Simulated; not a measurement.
Output of a run (abridged):

```
WARN dft: RAYON_NUM_THREADS=1 ignored (pool sized by the plan → 1); use --threads N
Pseudopotentials: kind: paw
Pseudopotential: Ca, paw, valence charge 10
Pseudopotential: Ga, paw, valence charge 13
Crystal: 8 atoms, lattice volume = 537.179 Å³
Basis set: ecut = 420 eV, 10539 PW (Γ)
Bands: 52, of which v1, the nominal top of the filled ones, is band 43 counted from 1 (42 counted from 0)
Symmetry: 8 space group operations
Space group: P4mm (ITA 99), of the structure as read, at distance tolerance 8.1e-5 Å
k-points: 10 of 49
PAW frozen core: Ca, regenerated for the run's functional, and the local potential with it
PAW frozen core: Ga, regenerated for the run's functional, and the local potential with it
Initial density: superposition of atomic densities (neutral atoms: chi_scale 0, normalization atom), corrected by the library's trained network
Initial wavefunctions: pseudopotential atomic-orbital guess
Eigensolver: davidson
Functional: x = slater, c = lda
SCF iter   1: F=—  HF=-18048.360957 eV  |F-HF|=—  |Δ(HF+E_count)|=         —  Δρ=3.91e-3  dr2=1.31e0  ethr=1.77e-3  p=-0.061 e·Å  D=-2.04e-2 V/Å  ΔV_dip=0.44 eV  dr2_dipole=7.44e-1  V_vac-E_F(+/−)=3.58/3.14 eV  ⟨swp⟩=15.6  Hψ=2894  notcnv=0
all-band conjugate gradients solve this SCF's bands
efield: sawtooth ramp at fractional position 0.9500 (placed from the atoms, in the widest stretch of the axis that holds none …
preconditioner: auto → LDOS
SCF iter   2: F=—  HF=-18048.335633 eV  |F-HF|=—  |Δ(HF+E_count)|=   2.53e-2  S|Δr|=    0.00e0  Δρ=1.17e-3  dr2=7.18e-2  ethr=1.52e-3  p=-0.056 e·Å  D=-1.90e-2 V/Å  ΔV_dip=0.41 eV  dr2_dipole=3.02e-2  V_vac-E_F(+/−)=3.51/3.10 eV  ⟨swp⟩=1.9  Hψ=623  [...]
SCF iter   3: F=—  HF=-18048.335884 eV  |F-HF|=—  |Δ(HF+E_count)|=   2.51e-4  S|Δr|=    0.00e0  Δρ=8.67e-4  dr2=6.44e-3  ethr=8.35e-5  p=-0.063 e·Å  D=-2.13e-2 V/Å  ΔV_dip=0.46 eV  dr2_dipole=2.05e-3  V_vac-E_F(+/−)=3.49/3.03 eV  ⟨swp⟩=2.1  Hψ=766  [...]
SCF iter   4: F=—  HF=-18048.334381 eV  |F-HF|=—  |Δ(HF+E_count)|=   1.50e-3  S|Δr|=    0.00e0  Δρ=3.96e-4  dr2=7.47e-4  ethr=7.49e-6  p=-0.063 e·Å  D=-2.13e-2 V/Å  ΔV_dip=0.46 eV  dr2_dipole=1.17e-4  V_vac-E_F(+/−)=3.49/3.03 eV  ⟨swp⟩=2.0  Hψ=851  [...]
SCF iter   5: F=—  HF=-18048.333970 eV  |F-HF|=—  |Δ(HF+E_count)|=   4.12e-4  S|Δr|=    0.00e0  Δρ=9.84e-5  dr2=1.35e-4  ethr=8.69e-7  p=-0.064 e·Å  D=-2.16e-2 V/Å  ΔV_dip=0.46 eV  dr2_dipole=3.98e-7  V_vac-E_F(+/−)=3.49/3.02 eV  ⟨swp⟩=2.0  Hψ=686  [...]
SCF iter   6: F=—  HF=-18048.333952 eV  |F-HF|=—  |Δ(HF+E_count)|=   1.75e-5  S|Δr|=    0.00e0  Δρ=4.85e-5  dr2=3.81e-5  ethr=1.56e-7  p=-0.065 e·Å  D=-2.20e-2 V/Å  ΔV_dip=0.47 eV  dr2_dipole=8.64e-8  V_vac-E_F(+/−)=3.49/3.02 eV  ⟨swp⟩=2.0  Hψ=857  [...]
SCF iter   7: F=—  HF=-18048.334155 eV  |F-HF|=—  |Δ(HF+E_count)|=   2.03e-4  S|Δr|=    0.00e0  Δρ=2.13e-5  dr2=7.92e-6  ethr=4.43e-8  p=-0.066 e·Å  D=-2.21e-2 V/Å  ΔV_dip=0.48 eV  dr2_dipole=1.40e-7  V_vac-E_F(+/−)=3.49/3.01 eV  ⟨swp⟩=2.0  Hψ=863  [...]
SCF iter   8: F=—  HF=-18048.334154 eV  |F-HF|=—  |Δ(HF+E_count)|=   8.41e-7  S|Δr|=    0.00e0  Δρ=9.59e-6  dr2=1.31e-6  ethr=9.20e-9  p=-0.066 e·Å  D=-2.22e-2 V/Å  ΔV_dip=0.48 eV  dr2_dipole=3.26e-8  V_vac-E_F(+/−)=3.49/3.01 eV  ⟨swp⟩=2.0  Hψ=582  [...]
SCF iter   9: F=—  HF=-18048.334154 eV  |F-HF|=—  |Δ(HF+E_count)|=   1.04e-7  S|Δr|=    0.00e0  Δρ=4.69e-6  dr2=2.71e-7  ethr=1.52e-9  p=-0.066 e·Å  D=-2.22e-2 V/Å  ΔV_dip=0.48 eV  dr2_dipole=4.18e-10  V_vac-E_F(+/−)=3.49/3.01 eV  ⟨swp⟩=2.2  Hψ=729  [...]
SCF iter  10: F=—  HF=-18048.334154 eV  |F-HF|=—  |Δ(HF+E_count)|=   1.56e-8  S|Δr|=    0.00e0  Δρ=3.02e-6  dr2=1.39e-7  ethr=1.16e-10  p=-0.066 e·Å  D=-2.22e-2 V/Å  ΔV_dip=0.48 eV  dr2_dipole=2.42e-8  V_vac-E_F(+/−)=3.49/3.01 eV  ⟨swp⟩=16.9  Hψ=2186  notcnv=0…
SCF iter  11: F=-18048.334154 eV  HF=-18048.334154 eV  |F-HF|=1.98e-8  |Δ(HF+E_count)|=   2.52e-8  S|Δr|=    0.00e0  Δρ=1.06e-6  dr2=2.24e-8  ethr=1.16e-10  p=-0.066 e·Å  D=-2.22e-2 V/Å  ΔV_dip=0.48 eV  dr2_dipole=2.49e-9  V_vac-E_F(+/−)=3.49/3.01 [...]
WARN: efield: at this solve's end the planar-averaged density reaches 3.63e-5 e/Å³ inside the ramp window [0.9035, 0.0965] (bound 1e-5 e/Å³) …
SCF 1 converged in 11 iterations: F = -18048.334154 eV  dr2 = 2.24e-8
SCF converged after 11 iterations
Stability not checked (fill_not_monotonic)
Free energy (F): -18048.334154 eV
Harris-Foulkes:  -18048.334154 eV  (|F-HF|=1.98e-8)
Internal energy: -18048.325214 eV  (E = F + TS)
E sigma→0 (E₀):  -18048.331174 eV
Entropy (-TS):   -0.008940 eV (-1.117 meV/atom)
Fermi energy:    1.289056 eV
Dipole field:    D = -0.022173 V/Å  (p = -0.065824 e·Å, saw-weighted, corrected)
Work function:   Φ+ = 3.4899 eV   Φ− = 3.0130 eV
Levels:          The Fermi level and band energies are counted from a zero that moves with the ramp; work functions are not
Vacuum region:   at the solve's end the planar-averaged density reaches 3.63e-5 e/Å³ inside the ramp window [0.9035, 0.0965] (bound 1e-5 e/Å³)
--- Per-component energies (eV) ---
  E_band       = -1524.372191
  E_kinetic    = 1883.566209
  E_local      = -37493.699721  (includes V_loc(G=0)·N_el)
  E_nonlocal   = 1250.986699
  E_hartree    = 17586.332595
  E_xc         = -939.540467
  E_vxc        = -1124.640409  (∫ρ·V_xc dr)
  E_paw        = -8716.898840  (= ΣΔE_a)
  E_vpaw       = -1213.411960  (= ΣTr[D̂ρ^β])
  E_aug_tail   = -0.000291  (compensation charges beyond the density's cutoff)
  E_efield     = 0.000730  (sawtooth field / dipole correction)
  E_vefield    = 0.167720  (∫n·V_field dr)
  E_ewald      = 8375.771918
  E_core_change = 5.155954  (= ΣΔE_core)
  E_smearing   = -0.008940  (= −TS)
  E_closure    = -0.000000  (closes the sum)
  Σ components = -18048.334154   (vs F -18048.334154, Δ=0.00e0)
--- Forces (eV/Å), atoms counted from 1 ---
  atom   1  Ca     0.00000000     0.00000000    -0.01403667
  atom   2  Ca    -0.00000000     0.00000000     0.35916314
  atom   3  Ca     0.00000000     0.00000000     0.35916314
  atom   4  Ca     0.00000000     0.00000000     0.62641662
  atom   5  Ca    -0.00000000     0.00000000     0.00060239
  atom   6  Ca     0.00000000     0.00000000     0.00060239
  atom   7  Ga     0.00000000     0.00000000    -0.24286016
  atom   8  Ga     0.00000000     0.00000000    -1.08901495
  max |Σ_I F_I| component: 3.59e-5 eV/Å
--- Band table (eV; the first three rows and the last of 10) ---
  k-point 0: bands = ["-40.4174", "-40.3904", "-40.3823", "-39.7940", "-39.7595", "-39.7294", "-21.7248", "-21.7082", "-21.7082", "-21.6820", "-21.6747", "-21.5907", "-21.5907", "-21.5281", "-21.5281", "-21.1230", "-21.1223", "-21.1223", "-21.0151", [...]
  k-point 1: bands = ["-40.4157", "-40.3903", "-40.3840", "-39.7933", "-39.7585", "-39.7312", "-21.7224", "-21.7007", "-21.6994", "-21.6822", "-21.6772", "-21.5919", "-21.5905", "-21.5384", "-21.5371", "-21.1303", "-21.1147", "-21.1073", "-21.0227", [...]
  k-point 2: bands = ["-40.4107", "-40.3902", "-40.3888", "-39.7917", "-39.7552", "-39.7360", "-21.7158", "-21.6853", "-21.6828", "-21.6776", "-21.6747", "-21.5945", "-21.5902", "-21.5664", "-21.5624", "-21.1310", "-21.0950", "-21.0885", "-21.0309", [...]
  k-point 9: bands = ["-40.4004", "-40.3987", "-40.3899", "-39.7886", "-39.7479", "-39.7463", "-21.7370", "-21.7257", "-21.7017", "-21.6993", "-21.6865", "-21.5957", "-21.5956", "-21.5196", "-21.5099", "-21.1854", "-21.1175", "-21.0758", "-21.0733", [...]
```

The structure:

```
CELL_PARAMETERS angstrom
      4.99873     0.00000     0.00000
      0.00000     4.99873     0.00000
      0.00000     0.00000    21.49810
ATOMIC_POSITIONS crystal
  Ca 0.50000 0.50000 0.44187
  Ca 0.50000 0.00000 0.32561
  Ca 0.00000 0.50000 0.32561
  Ca 0.50000 0.50000 0.67439
  Ca 0.50000 0.00000 0.55813
  Ca 0.00000 0.50000 0.55813
  Ga 0.00000 0.00000 0.44187
  Ga 0.00000 0.00000 0.67439
```

Q: Reconstruct the input of this run.

A: Other spellings and defaults could give the same log, and not every line can be read from it. The input that was run (DFT, LDA (PW92), plane waves, default PAW files made with PBE):

Input for the program:
```yaml
crystal:
  lattice:
    - [4.99872700, 0.00000000, 0.00000000]
    - [0.00000000, 4.99872700, 0.00000000]
    - [0.00000000, 0.00000000, 21.49810000]
  atoms:
    - { symbol: Ca, position_ang: [2.49936350, 2.49936350, 9.49940844] }
    - { symbol: Ca, position_ang: [2.49936350, 0.00000000, 6.99999634] }
    - { symbol: Ca, position_ang: [0.00000000, 2.49936350, 6.99999634] }
    - { symbol: Ca, position_ang: [2.49936350, 2.49936350, 14.49810366] }
    - { symbol: Ca, position_ang: [2.49936350, 0.00000000, 11.99869156] }
    - { symbol: Ca, position_ang: [0.00000000, 2.49936350, 11.99869156] }
    - { symbol: Ga, position_ang: [0.00000000, 0.00000000, 9.49940844] }
    - { symbol: Ga, position_ang: [0.00000000, 0.00000000, 14.49810366] }
basis:
  ecutwfc: 420.0
kpoints:
  mp_grid:
    grid: [7, 7, 1]
hamiltonian:
  xc: lda
  pseudopotentials:
    kind: paw
efield:
  axis: 3
  dipole_correction: true
scf:
  occupations:
    method: cold
    width: 0.136
output:
  forces: true
  eigenvalues: true
```

The starting cell was generated: these elements placed on a structure prototype, without a prior relaxation; it need not be a known phase or ordering of this composition. The slab is cut from that crystal, and its faces are unrelaxed. Forces in this geometry exceed 1 eV/Å.

The program is a code for electronic structure.
